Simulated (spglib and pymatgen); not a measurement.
Space group Pnma (No. 62); a = 6.9211 Å, b = 4.2930 Å, c = 7.0319 Å, α = β = γ = 90.00°

| atom | site | symmetry | x | y | z |
|---|---|---|---|---|---|
| Er | 4c | .m. | 0.0140 | 0.7500 | 0.1874 |
| Si | 4c | .m. | 0.3037 | 0.2500 | 0.1069 |
| Ru | 4c | .m. | 0.1533 | 0.2500 | 0.4337 |

Question: Which lines does a powder of this crystal give with Ag Kα radiation (λ = 0.560885 Å)?

Answer: Simulated powder pattern, Ag Kα, λ = 0.560885 Å (kinematic, ideal powder, no thermal factors, no anomalous dispersion; the 30 strongest lines at most, above 1 %, up to 2θ = 30°):

```json
[
 {"2θ (°)": "8.78", "d (Å)": "3.664", "I/Imax (%)": "33", "hkl": "(011)"},
 {"2θ (°)": "9.30", "d (Å)": "3.461", "I/Imax (%)": "18", "hkl": "(200)"},
 {"2θ (°)": "9.94", "d (Å)": "3.238", "I/Imax (%)": "22", "hkl": "(111)"},
 {"2θ (°)": "10.36", "d (Å)": "3.105", "I/Imax (%)": "7.8", "hkl": "(201)"},
 {"2θ (°)": "12.72", "d (Å)": "2.532", "I/Imax (%)": "91", "hkl": "(112)"},
 {"2θ (°)": "12.80", "d (Å)": "2.516", "I/Imax (%)": "100", "hkl": "(211)"},
 {"2θ (°)": "13.06", "d (Å)": "2.466", "I/Imax (%)": "31", "hkl": "(202)"},
 {"2θ (°)": "14.51", "d (Å)": "2.220", "I/Imax (%)": "32", "hkl": "(103)"},
 {"2θ (°)": "14.70", "d (Å)": "2.192", "I/Imax (%)": "31", "hkl": "(301)"},
 {"2θ (°)": "15.01", "d (Å)": "2.146", "I/Imax (%)": "45", "hkl": "(020)"},
 {"2θ (°)": "15.07", "d (Å)": "2.139", "I/Imax (%)": "13", "hkl": "(212)"},
 {"2θ (°)": "15.67", "d (Å)": "2.057", "I/Imax (%)": "31", "hkl": "(013)"},
 {"2θ (°)": "17.69", "d (Å)": "1.824", "I/Imax (%)": "7.8", "hkl": "(220)"},
 {"2θ (°)": "19.64", "d (Å)": "1.644", "I/Imax (%)": "8.1", "hkl": "(303)"},
 {"2θ (°)": "19.95", "d (Å)": "1.619", "I/Imax (%)": "19", "hkl": "(222)"},
 {"2θ (°)": "20.40", "d (Å)": "1.584", "I/Imax (%)": "9.9", "hkl": "(114)"},
 {"2θ (°)": "20.65", "d (Å)": "1.565", "I/Imax (%)": "25", "hkl": "(411)"},
 {"2θ (°)": "20.81", "d (Å)": "1.552", "I/Imax (%)": "11", "hkl": "(402)"},
 {"2θ (°)": "20.94", "d (Å)": "1.543", "I/Imax (%)": "23", "hkl": "(123)"},
 {"2θ (°)": "21.07", "d (Å)": "1.534", "I/Imax (%)": "22", "hkl": "(321)"},
 {"2θ (°)": "23.48", "d (Å)": "1.378", "I/Imax (%)": "10", "hkl": "(105)"},
 {"2θ (°)": "24.35", "d (Å)": "1.330", "I/Imax (%)": "37", "hkl": "(314)"},
 {"2θ (°)": "24.81", "d (Å)": "1.305", "I/Imax (%)": "8.2", "hkl": "(323)"},
 {"2θ (°)": "24.88", "d (Å)": "1.302", "I/Imax (%)": "14", "hkl": "(132)"},
 {"2θ (°)": "24.92", "d (Å)": "1.300", "I/Imax (%)": "15", "hkl": "(231)"},
 {"2θ (°)": "25.76", "d (Å)": "1.258", "I/Imax (%)": "11", "hkl": "(422)"},
 {"2θ (°)": "26.28", "d (Å)": "1.234", "I/Imax (%)": "8.1", "hkl": "(512)"},
 {"2θ (°)": "26.55", "d (Å)": "1.221", "I/Imax (%)": "6.5", "hkl": "(033)"},
 {"2θ (°)": "27.99", "d (Å)": "1.160", "I/Imax (%)": "12", "hkl": "(125)"},
 {"2θ (°)": "29.83", "d (Å)": "1.089", "I/Imax (%)": "7.9", "hkl": "(431)"}
]
```

Coordinates from mp-22247 of the Materials Project (computed, not measured). By spglib and pymatgen, symprec 0.01 Å.
